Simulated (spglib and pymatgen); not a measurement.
Space group P2₁/c (No. 14); a = 6.471 Å, b = 18.925 Å, c = 10.148 Å, α = 90.00°, β = 114.25°, γ = 90.00°

```
atom  site  symmetry       x       y       z
----  ----  --------  ------  ------  ------
Cs      4e         1  0.0503  0.3099  0.0586
Re      4e         1  0.2195  0.4942  0.4281
Re      4e         1  0.1745  0.0578  0.1551
Re      4e         1  0.1401  0.9196  0.1046
S       4e         1  0.2328  0.3691  0.4777
S       4e         1  0.8294  0.1198  0.1135
S       4e         1  0.0851  0.9743  0.3049
S       4e         1  0.5034  0.4837  0.3159
Br      4e         1  0.4074  0.1389  0.3678
Br      4e         1  0.6805  0.3041  0.2581
```

Q: Decompose the zone-centre vibrations into irreducible representations and say which are IR or Raman active.

A: Point group 2/m, 40 atoms in the primitive cell, 120 modes. Γ = 30Ag + 30Bg + 30Au + 30Bu. Acoustic: Au + 2Bu. IR active: 29Au + 28Bu. Raman active: 30Ag + 30Bg. Silent: none. (Labels as in phonopy's character tables, standard setting.)

Coordinates from mp-683890 of the Materials Project (computed, not measured). (spglib and pymatgen; tolerance 0.01 Å.)
